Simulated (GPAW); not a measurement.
```xyz
4
Lattice="3.2390 0.0000 0.0000 0.0000 3.2390 0.0000 0.0000 0.0000 3.2390" Properties=species:S:1:pos:R:3 pbc="T T T"
Be     0.0205     1.6179     1.6175
Be     1.5949     0.0213     1.6294
Be     1.6046     1.6219    -0.0210
Fe     0.0190    -0.0221     0.0131
```
Moments meant for the start (each program seeds them in its own way; μB, in the order of the atoms Be Be Be Fe): 0.0 0.0 0.0 4.0.

Method of the run: LDA (Perdew-Wang 92), GPAW PAW datasets LDA (gpaw-data 1.0.1) (plane waves; GPAW).

The set-up and first iterations of a GPAW log for Be3Fe (P1, 4 atoms in the cell):

```
Input parameters:
  convergence: {density: 1e-05,
                energy: 1e-05}
  kpts: {gamma: True,
         size: (6, 6, 6)}
  maxiter: 100
  mode: {ecut: 800,
         name: pw}
  nbands: -10
  occupations: {name: methfessel-paxton,
                order: 0,
                width: 0.2}
  spinpol: True
  symmetry: {symmorphic: False,
             tolerance: 0.0005}

species:
  Be:
    name: Beryllium
    Z: 4.0
    valence: 2
    core: 2
    charge: 0.0
    file: Be.LDA.gz

    # Using partial waves for Be as LCAO basis

  Fe:
    name: Iron
    Z: 26.0
    valence: 8
    core: 18
    charge: 0.0
    file: Fe.LDA.gz

    # Using partial waves for Fe as LCAO basis

Reference energy: -35737.504709  # eV

Spin-polarized calculation.
Initial magnetic moment: 4.000000

Convergence criteria:
 Maximum [total energy] change in last 3 cyles: 1e-05 eV / valence electron
 Maximum integral of absolute [dens]ity change: 1e-05 electrons / valence electron
   [... lines left out ...]
  width: 0.2000  # eV
  order: 0

Eigensolver

Densities:
  Coarse grid: 24*24*24 grid
  Fine grid: 48*48*48 grid
  Total Charge: 0.000000

Density mixing:
  Method: difference
  Backend: pulay
  Linear mixing parameter: 0.05
  old densities: 5
  Damping of long wavelength oscillations: 50

Hamiltonian:
  XC and Coulomb potentials evaluated on a 48*48*48 grid
  External potential:
    NoExternalPotential

Number of atoms: 4
Number of atomic orbitals: 21
Number of bands in calculation: 19
Number of valence electrons: 14
Bands to converge: occupied

Density initialized from atomic densities
  19 bands from LCAO basis set

Atomic positions and initial magnetic moments

Positions:
   0 Be     0.020542    1.617861    1.617521    ( 0.0000,  0.0000,  0.0000)
   1 Be     1.594926    0.021326    1.629363    ( 0.0000,  0.0000,  0.0000)
   2 Be     1.604555    1.621913   -0.020979    ( 0.0000,  0.0000,  0.0000)
   3 Fe     0.018977   -0.022100    0.013095    ( 0.0000,  0.0000,  4.0000)

Unit cell:
           periodic     x           y           z      points  spacing
  1. axis:    yes    3.239000    0.000000    0.000000    24     0.1350
  2. axis:    yes    0.000000    3.239000    0.000000    24     0.1350
  3. axis:    yes    0.000000    0.000000    3.239000    24     0.1350

  Lengths:   3.239000   3.239000   3.239000
  Angles:   90.000000  90.000000  90.000000

Effective grid spacing dv^(1/3) = 0.1350
     iter     time        total  log10-change:  magmom
                         energy   eigst   dens
iter:   1 --:--:--   -22.909604                   +4.0127
iter:   2 --:--:--   -23.284775   -1.17  -1.26    +2.8199
iter:   3 --:--:--   -23.508453   -1.84  -1.35    +1.5515
iter:   4 --:--:--   -23.551565   -2.11  -1.43    +1.5670
iter:   5 --:--:--   -23.596166   -1.97  -1.50    +1.5669
```

How does the run end?

The run converged in 28 iterations. Its thresholds were met; that alone does not show that basis and mesh suffice. It ends on: free energy E − TS (from the program's reference atoms) -23.5778 eV; Fermi level (on the code's own zero) 8.12 eV; pressure -7.91 GPa; largest force (vector length) 0.547 eV/Å; size of the cell's spin moment 1.43 μB; site moments (μB, in the program's spheres or projections) Be -0.01, Be -0.01, Be -0.01, Fe 1.41. The log goes on:

```
   [... 2 lines left out ...]
iter:   8 --:--:--   -23.560948   -2.73  -2.00    +1.3970
iter:   9 --:--:--   -23.562509   -3.19  -2.49    +1.4339
   [... lines left out ...]
iter:  17 --:--:--   -23.562434c  -6.30  -3.48    +1.4271
iter:  18 --:--:--   -23.562427c  -6.65  -3.57    +1.4267
iter:  19 --:--:--   -23.562421c  -6.30  -3.72    +1.4267
iter:  20 --:--:--   -23.562424c  -7.34  -4.24    +1.4268
iter:  21 --:--:--   -23.562410c  -7.65c -4.25    +1.4264
iter:  22 --:--:--   -23.562429c  -7.77c -4.39    +1.4272
iter:  23 --:--:--   -23.562422c  -8.73c -4.44    +1.4269
iter:  24 --:--:--   -23.562411c  -7.81c -4.52    +1.4262
iter:  25 --:--:--   -23.562413c  -9.01c -4.88    +1.4264
iter:  26 --:--:--   -23.562412c  -9.79c -4.92    +1.4263
iter:  27 --:--:--   -23.562412c  -9.69c -5.00    +1.4263
iter:  28 --:--:--   -23.562412c -10.09c -5.04c   +1.4263
Converged after 28 iterations.

Dipole moment: (-0.565276, 0.141461, 0.011090) |e|*Ang

Total magnetic moment: (0.000000, 0.000000, 1.426298)
Local magnetic moments:
   0 Be ( 0.000000,  0.000000, -0.006280)
   1 Be ( 0.000000,  0.000000, -0.006266)
   2 Be ( 0.000000,  0.000000, -0.006292)
   3 Fe ( 0.000000,  0.000000,  1.409886)

Energy contributions relative to reference atoms: (reference = -35737.504709)

Kinetic:        +16.869558
Potential:      -10.261687
External:        +0.000000
XC:             -30.057360
Entropy (-ST):   -0.030793
Local:           -0.097527
SIC:             +0.000000
--------------------------
Free energy:    -23.577809
Extrapolated:   -23.562412

Spin contamination: 0.070044 electrons
Showing only first 2 kpts
                      Up                     Down
 Kpt  Band  Eigenvalues  Occupancy  Eigenvalues  Occupancy
  0     5      6.57973    1.00000      7.41749    1.00000
  0     6      7.36680    1.00000      7.66117    0.99936
   [... lines left out ...]

Fermi level: 8.11635

No gap
No difference between direct/indirect transitions
Energy (eV): -23.562412

Forces in eV/Ang:
  0 Be   -0.17830   -0.04526    0.04301
  1 Be    0.31693   -0.22518   -0.06154
  2 Be    0.23203   -0.08229    0.21272
  3 Fe   -0.37049    0.35276   -0.19424

Stress tensor:
     0.049434     0.001044    -0.000491
     0.001044     0.049286    -0.000202
    -0.000491    -0.000202     0.049363
Stress (GPa, Voigt): [ 7.9202  7.8965  7.9087 -0.0324 -0.0787  0.1673]
```

For comparison: a first run (DFT PBEsol, plane waves, GPAW PAW datasets PBEsol (made by gpaw-setup)) was changed to give this one (xc: PBEsol → LDA; potentials: GPAW PAW datasets LDA (gpaw-data 1.0.1)), and from it to this one the pressure goes from -2.19 to -7.91 GPa, the largest force goes from 0.587 to 0.547 eV/Å and the size of the net moment goes from 0.39 to 0.36 μB/atom.

The starting cell comes from a database of computed structures (which also holds hypothetical and non-ambient phases and stackings), without a prior relaxation at this level. Its atoms were displaced at random from the sites of space group no. 221. With one magnetic atom in the cell only a parallel order is possible. With a pressure of about -8 GPa the cell is away from its equilibrium volume at this level.

The run was DFT LDA (Perdew-Wang 92), plane waves, GPAW PAW datasets LDA (gpaw-data 1.0.1). Main settings of its input:

```
setting                          value
-------------------  -----------------
spinpol                           true
mode                                pw
ecut                            800 eV
xc                                 LDA
kpts                             6 6 6
mesh shift (steps)               0 0 0
occupations.name     methfessel-paxton
occupations.width               0.2 eV
occupations.order                    0
nbands                             -10
convergence.density   1e-05 e/electron
convergence.energy   1e-05 eV/electron
```
